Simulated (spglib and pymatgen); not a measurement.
# CsLiCl2: one structure

Space group P4/nmm, origin choice 1 (No. 129); a = b = 4.901 Å, c = 9.455 Å, α = β = γ = 90.00°

```json
[
 {"atom": "Cs", "site": "2c", "symmetry": "4mm", "x": "0.0000", "y": "0.5000", "z": "0.3027"},
 {"atom": "Li", "site": "2c", "symmetry": "4mm", "x": "0.5000", "y": "0.0000", "z": "0.0806"},
 {"atom": "Cl", "site": "2c", "symmetry": "4mm", "x": "0.5000", "y": "0.0000", "z": "0.3286"},
 {"atom": "Cl", "site": "2a", "symmetry": "-4m2", "x": "0.0000", "y": "0.0000", "z": "0.0000"}
]
```

Q: Which reflections appear in the electron diffraction pattern down [011]?

A: one of each Friedel pair, out to 0.72 1/Å (kinematic intensities, thin crystal, no double diffraction; above 0.5 % of the strongest):

```
hkl     g (1/Å)  d (Å)  I (%)
------  -------  -----  -----
0 1 -1    0.230  4.351     13
1 1 -1    0.307  3.254     27
1 -1 1    0.307  3.254     27
200       0.408  2.451    100
0 2 -2    0.460  2.176    5.8
2 1 -1    0.468  2.135    4.9
2 -1 1    0.468  2.135    4.9
1 2 -2    0.503  1.988    1.8
1 -2 2    0.503  1.988    1.8
2 2 -2    0.615  1.627    3.3
2 -2 2    0.615  1.627    3.3
3 1 -1    0.654  1.529    7.6
3 -1 1    0.654  1.529    7.6
0 3 -3    0.689  1.450    3.0
1 3 -3    0.719  1.391    5.5
1 -3 3    0.719  1.391    5.5
```

Structure: Materials Project mp-23364, relaxed with DFT. (spglib and pymatgen; tolerance 0.01 Å.)
